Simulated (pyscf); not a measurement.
A first-order saddle from PySCF, ωB97X-D3(BJ)/def2-SVP:

```xyz
8

S      0.8695     1.5310     0.2945
H      0.5548     1.4055    -1.0096
C      0.1634    -0.7195     0.6808
C     -1.1721    -0.5900     0.4112
H      0.8448    -1.1597    -0.0525
H      0.5245    -0.6989     1.7133
H     -1.5647    -0.7370    -0.5998
H     -1.8749    -0.2583     1.1808
```
Charge 0, spin multiplicity 2.

Surface: doublet, charge 0. Lowest wavenumbers (cm⁻¹): 312i, 163, 210, 395, 606.

### Question
Which two sides does it connect, and which bonds change?

### Answer
SH• + ethylene (H₂C=CH₂) <-> •H₂C–CH₂–SH, an addition read from left to right: none broken and C–S formed. At CCSD(T)/def2-TZVPP + ΔMP2(QZVPP) it lies +0.01 eV from the left side and +0.44 eV from the right (each side as separated species at their lowest minima found). •H₂C–CH₂–SH lies 0.70 eV over its isomer H₃C–CH₂–S•, and others may lie lower still (electronic energy, ωB97M-D3(BJ)). One saddle was located; it need not be the lowest between these sides. The CCSD(T) − MP2 part came from the unnamed code, without density fitting, on the same reference. A UHF reference is spin-contaminated (<S²> up to 0.97), which harms MP2 most. Left out: the spin-orbit lowering of SH.
